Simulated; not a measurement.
The structure below was handed to an optimiser as a first guess. [Br3Si]+ (intended: bonds Br1–Si2, Si2–Br3, Si2–Br4), positions of Si2 and Br4 exchanged.

```xyz
4

Br     2.0194    -0.7332     0.0292
Si    -0.3752     2.1146    -0.0053
Br    -1.6454    -1.3807    -0.0239
Br     0.0012    -0.0007     0.0000
```
Charge +1, spin multiplicity 1.

Q: Describe the outcome of relaxing it with B3LYP (VWN5)/def2-TZVP, restricted as run.

A: After 7 energy evaluations the energy has fallen by 58.8 kcal/mol and it keeps the bonding that the shown geometry already has, which is not the intended one. The end point (C2v): very flat minimum (lowest mode 10 cm⁻¹; its symmetry is not resolved).

Final geometry:
Bonds (Å): Br1–Br4 2.660, Si2–Br4 2.142, Br3–Br4 2.660; angles (°): Br1–Br4–Si2 134.9, Br1–Br4–Br3 90.3, Si2–Br4–Br3 134.9.

Another start of this set ends 156.8 kcal/mol lower at this level (the intended structure, bonds Br1–Si2, Si2–Br3, Si2–Br4; D3h). Bonds are judged by distance (1.2 times the sum of covalent radii, 1.32 for bridging hydrogen, 1.5 where pieces are held stiffly; atoms across a flat four-ring of two O, N, S or halogen bridges, and doubly bridged s-block atoms, are not joined).
